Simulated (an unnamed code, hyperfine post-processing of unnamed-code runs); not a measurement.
# Li2MnF4: working out a paramagnetic 7Li shift

A spin-polarised calculation (DFT, r2SCAN, plane-wave PAW, default files (PAW set soft_2), collinear spin, scalar-relativistic; the unnamed code) with all Mn moments parallel (S = 2.5 each) puts a spin density ρ↑ − ρ↓ of 0.005776 e/Å³, counted along the moments, at one Li nucleus (6 Mn through links of 122° (6)). Take g = 2, spin-only moments and Θ = 0 K (a pure Curie law); γ/2π of 7Li is 16.5483 MHz/T.

**Task.** Find the contact field, the hyperfine constant and the contact shift at 330 K and 380 K, supposing that the crystal is a paramagnet with these local moments at both.

1. A spin density ρ_s carries a moment density μB ρ_s, and the contact field is B_c = (2μ₀/3) μB ρ_s. For 1 e/Å³ that is 7.769 T, so B_c = 0.04487 T.

2. With H = A S·I summed over the ions, A = γB_c/(2πS) = 16.5483 × 0.04487 / 2.5 = 0.297 MHz.

3. In a field B0 the paramagnet reaches only a fraction of saturation, M/M_sat = g μB (S + 1) B0 / [3 k_B (T − Θ)]. At 330 K this is 4.7495e-03 per tesla, or 5.56 % at 11.7 T.

4. The shift is that fraction of B_c over B0, so B0 drops out: δ = 0.04487 × 4.7495e-03 × 10⁶ = 213 ppm at 330 K.

5. At 380 K it scales by (330 − Θ)/(380 − Θ) = 0.868, to 185 ppm.

6. The sign says that the spin at the nucleus is parallel to the Mn moments, as where half-filled orbitals delocalise onto the site. Over this level and the 2 others of the session's ladder with the same moment and an open gap (any hybrids aside), the field runs from 0.0435 to 0.0478 T. Spin flips in this cell gave a rough Θ of -53 K, not relied on, which would scale the first shift by 0.86. Orbital and pseudocontact parts are not included.

Wall times in the study that this comes from, which may hold more runs than are used here (unnamed code, Li2MnF4, 14 atoms), all on 4 threads of Arm Neoverse V1, shared host:

| run | level | k-mesh | cutoff | runs | wall time |
| --- | --- | --- | --- | --- | --- |
| relaxation of atoms and fields at the nuclei | r2SCAN, spin-polarised | 4×4×4 | 500 eV | 1 | 26 s |
| SCF and fields at the nuclei | r2SCAN, spin-polarised | 5×5×5 | 500 eV | 2 | 17 to 19 s each |
| SCF and fields at the nuclei | PBEsol+U, spin-polarised | 5×5×5 | 420 eV | 1 | 6.5 s |
| SCF and fields at the nuclei | r2SCAN+U, spin-polarised | 5×5×5 | 500 eV | 1 | 15 s |
| SCF and fields at the nuclei | HSE06, spin-polarised | 3×3×3 | 420 eV | 1 | 25 s |
| SCF and fields at the nuclei (altered settings) | r2SCAN, spin-polarised | 4×4×4 | 500 eV | 1 | 13 s |
| SCF and fields at the nuclei (altered settings) | r2SCAN, spin-polarised | 5×5×5 | 550 eV | 1 | 17 s |

[Hosts, paths, dates, database ids (printed as entryN), source tags and the programs' standing remarks are cut or masked in the printed files.]
